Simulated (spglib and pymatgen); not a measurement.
Space group P4/nbm, origin choice 1 (No. 125); a = 6.0206 Å, b = 6.0206 Å, c = 7.6444 Å, α = 90.00°, β = 90.00°, γ = 90.00°

```json
[
 {"atom": "Pr", "site": "2c", "symmetry": "-42m", "x": "0.0000", "y": "0.5000", "z": "0.0000"},
 {"atom": "Ga", "site": "4g", "symmetry": "4..", "x": "0.0000", "y": "0.0000", "z": "0.1606"},
 {"atom": "Ga", "site": "8m", "symmetry": "..m", "x": "0.2099", "y": "0.2901", "z": "0.3448"}
]
```

**Question.** Describe the stacking of atomic layers parallel to (001) and the surface mesh of an ideal cut.

**Answer.** Surface mesh 6.021 Å × 6.021 Å, angle 90.0°, area 36.25 Å². The stacking repeats (up to a lateral shift) every 7.644 Å. Layers (atoms within 0.1 Å grouped), per mesh:

```
layer  height (Å)  atoms  gap to next (Å)
-----  ----------  -----  ---------------
1            0.00    Ga4             1.41
2            1.41    Ga2             1.23
3            2.64    Pr2             1.23
4            3.86    Ga2             1.41
5            5.27    Ga4             2.37
```

Structure: Materials Project mp-1104070, relaxed with DFT. Worked out with spglib and pymatgen to 0.01 Å.
